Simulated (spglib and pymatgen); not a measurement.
## GdZn₂: one structure

Space group Imma (No. 74); a = 4.465 Å, b = 7.129 Å, c = 7.591 Å, α = β = γ = 90.00°

| atom | site | symmetry | x | y | z |
|---|---|---|---|---|---|
| Gd | 4e | mm2 | 0.0000 | 0.2500 | 0.5325 |
| Zn | 8h | m.. | 0.0000 | 0.0457 | 0.1654 |

**Question.** List the strongest reflections for Cu Kα radiation (λ = 1.54184 Å).

**Answer.** Simulated powder pattern, Cu Kα, λ = 1.54184 Å (kinematic, ideal powder, no thermal factors, no anomalous dispersion; the 30 strongest lines at most, above 1 %, up to 2θ = 90°):

```
2θ (°)  d (Å)  I/Imax (%)    hkl
------  -----  ----------  -----
23.11   3.849          18  (101)
23.44   3.796         7.4  (002)
33.44   2.680          22  (112)
34.29   2.615         100  (121)
34.52   2.598          44  (022)
37.72   2.385         6.6  (013)
39.74   2.268          11  (031)
40.40   2.233          31  (200)
41.00   2.202          49  (103)
51.26   1.782         8.0  (040)
54.06   1.696         3.8  (114)
54.16   1.693          24  (222)
54.80   1.675         8.2  (024)
56.46   1.630         4.1  (213)
56.94   1.617         7.8  (141)
57.09   1.613         3.4  (042)
57.96   1.591         7.3  (231)
62.55   1.485         5.4  (015)
66.43   1.407          13  (134)
67.21   1.393         7.0  (240)
67.63   1.385          10  (143)
69.55   1.352          12  (321)
70.24   1.340         7.6  (224)
70.66   1.333         4.9  (125)
72.25   1.308         3.4  (242)
73.87   1.283         8.2  (303)
74.14   1.279         7.5  (152)
77.14   1.236         5.8  (215)
79.95   1.200         4.0  (116)
85.53   1.135         3.3  (161)
```

The structure is the DFT-relaxed one (GGA, GGA+U or r2SCAN) of Materials Project entry mp-1076988. (spglib and pymatgen; tolerance 0.01 Å.)
